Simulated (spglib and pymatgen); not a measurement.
**TePdI2 in P-1**

Space group P-1 (No. 2); a = 4.096 Å, b = 7.119 Å, c = 10.199 Å, α = 107.19°, β = 93.91°, γ = 91.15°

| atom | site | symmetry | x | y | z |
|---|---|---|---|---|---|
| Te | 2i | 1 | 0.2118 | 0.3583 | 0.8686 |
| Pd | 2i | 1 | 0.7503 | 0.2570 | 0.0161 |
| I | 2i | 1 | 0.2939 | 0.1269 | 0.1668 |
| I | 2i | 1 | 0.2805 | 0.6715 | 0.3745 |

### Question
Expand the sites to the full conventional cell.

### Answer
8 atoms, in fractional coordinates:

```csv
atom,x,y,z
Te,0.2118,0.3583,0.8686
Te,0.7882,0.6417,0.1314
Pd,0.2497,0.7430,0.9839
Pd,0.7503,0.2570,0.0161
I,0.2939,0.1269,0.1668
I,0.7061,0.8731,0.8332
I,0.2805,0.6715,0.3745
I,0.7195,0.3285,0.6255
```

Coordinates from mp-2458827 of the Materials Project (computed, not measured). Worked out with spglib and pymatgen to 0.01 Å.
